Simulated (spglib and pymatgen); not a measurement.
**YbGa₂: one structure**

```cif
data_Ga2Yb
_chemical_formula_sum 'Yb1 Ga2'
_space_group_name_H-M_alt 'P6/mmm'
_space_group_IT_number 191
_space_group_name_Hall '-P 6 2'
_cell_length_a 4.42870
_cell_length_b 4.42870
_cell_length_c 3.74301
_cell_angle_alpha 90.000
_cell_angle_beta 90.000
_cell_angle_gamma 120.000
loop_
_atom_site_label
_atom_site_type_symbol
_atom_site_symmetry_multiplicity
_atom_site_Wyckoff_symbol
_atom_site_fract_x
_atom_site_fract_y
_atom_site_fract_z
_atom_site_occupancy
Yb1 Yb 1 a 0.00000 0.00000 0.00000 1
Ga1 Ga 2 d 0.33333 0.66667 0.50000 1
```

Q: List the strongest reflections for Co Kα radiation (λ = 1.79026 Å).

A: Simulated powder pattern, Co Kα, λ = 1.79026 Å (kinematic, ideal powder, no thermal factors, no anomalous dispersion; the 30 strongest lines at most, above 1 %, up to 2θ = 90°):

```csv
2θ (°),I/Imax (%),hkl
26.99,20,(1 0 -1 0)
39.04,100,(1 0 -1 1)
47.69,49,(1 1 -2 0)
55.65,3.2,(2 0 -2 0)
57.15,9.6,(0002)
63.27,26,(2 0 -2 1)
64.31,4.3,(1 0 -1 2)
76.27,2.7,(2 1 -3 0)
77.55,24,(1 1 -2 2)
82.93,25,(2 1 -3 1)
83.87,2.2,(2 0 -2 2)
88.88,8.9,(3 0 -3 0)
```

Coordinates from mp-13449 of the Materials Project (computed, not measured). Analysis: spglib and pymatgen, 0.01 Å.
